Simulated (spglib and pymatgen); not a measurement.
The cell below is in an arbitrary setting: basis, origin, orientation and order of atoms are not standard.

```cif
data_Ba2O6Pb2
_chemical_formula_sum 'Ba2 O6 Pb2'
_space_group_name_H-M_alt 'P 1'
_space_group_IT_number 1
_cell_length_a 8.72370
_cell_length_b 6.03844
_cell_length_c 10.49679
_cell_angle_alpha 30.356
_cell_angle_beta 114.553
_cell_angle_gamma 90.000
loop_
_space_group_symop_operation_xyz
  'x, y, z'
loop_
_atom_site_label
_atom_site_type_symbol
_atom_site_fract_x
_atom_site_fract_y
_atom_site_fract_z
_atom_site_occupancy
Ba1 Ba 0.27387 0.59595 0.50008 1
Ba2 Ba 0.77387 0.59595 0.50008 1
O1 O 0.32026 0.41039 0.09286 1
O2 O 0.22748 0.18873 0.90730 1
O3 O 0.27387 0.09595 0.50008 1
O4 O 0.77387 0.09595 0.50008 1
O5 O 0.82026 0.00317 0.09286 1
O6 O 0.72748 0.78151 0.90730 1
Pb1 Pb 0.02387 0.09595 0.50008 1
Pb2 Pb 0.52387 0.09595 0.50008 1
```

Task: Find the space group, the conventional cell and the occupied Wyckoff positions.

Result: Tetragonal, point group 4/mmm, Pearson symbol tI20; the primitive cell holds 10 atoms. Sites, in one of the equivalent choices of origin:

Space group I4/mcm (No. 140); a = 6.0384 Å, b = 6.0384 Å, c = 8.7237 Å, α = 90.00°, β = 90.00°, γ = 90.00°

```tsv
atom	site	symmetry	x	y	z
Ba	4b	-42m	0.0000	0.5000	0.2500
Pb	4c	4/m..	0.0000	0.0000	0.0000
O	8h	m.2m	0.2964	0.2036	0.0000
O	4a	422	0.0000	0.0000	0.2500
```

Coordinates from mp-20991 of the Materials Project (computed, not measured). By spglib and pymatgen, symprec 0.01 Å.
